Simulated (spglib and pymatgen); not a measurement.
Space group Pbam (No. 55); a = 5.4616 Å, b = 10.1962 Å, c = 4.0195 Å, α = β = γ = 90.00°

| atom | site | symmetry | x | y | z |
|---|---|---|---|---|---|
| Ga | 4h | ..m | 0.1126 | 0.1501 | 0.5000 |
| As | 2c | ..2/m | 0.0000 | 0.5000 | 0.0000 |
| Rh | 4h | ..m | 0.1674 | 0.3967 | 0.5000 |
| Rh | 4g | ..m | 0.3631 | 0.2238 | 0.0000 |
| Rh | 2a | ..2/m | 0.0000 | 0.0000 | 0.0000 |

In the conventional cell, repeated periodically, the As atom at (0.0000, 0.5000, 0.0000) of the first cell is removed; no atom relaxes.

Q: What space group results, and how do the sites split?

A: Monoclinic, point group 2/m (order 4, from 8), Pearson symbol mP15. Sites in one of the equivalent settings:

Space group P2/m (No. 10); a = 5.4616 Å, b = 4.0195 Å, c = 10.1962 Å, α = β = γ = 90.00°

```
atom  site  symmetry       x       y       z
----  ----  --------  ------  ------  ------
Ga      2n         m  0.6126  0.5000  0.3500
Ga      2n         m  0.1126  0.5000  0.1501
As      1d       2/m  0.5000  0.0000  0.0000
Rh      2n         m  0.6674  0.5000  0.1033
Rh      2n         m  0.1674  0.5000  0.3967
Rh      2m         m  0.1369  0.0000  0.7238
Rh      2m         m  0.3631  0.0000  0.2238
Rh      1g       2/m  0.5000  0.0000  0.5000
Rh      1a       2/m  0.0000  0.0000  0.0000
```

The structure is the DFT-relaxed one (GGA, GGA+U or r2SCAN) of Materials Project entry mp-18561. Worked out with spglib and pymatgen to 0.01 Å.
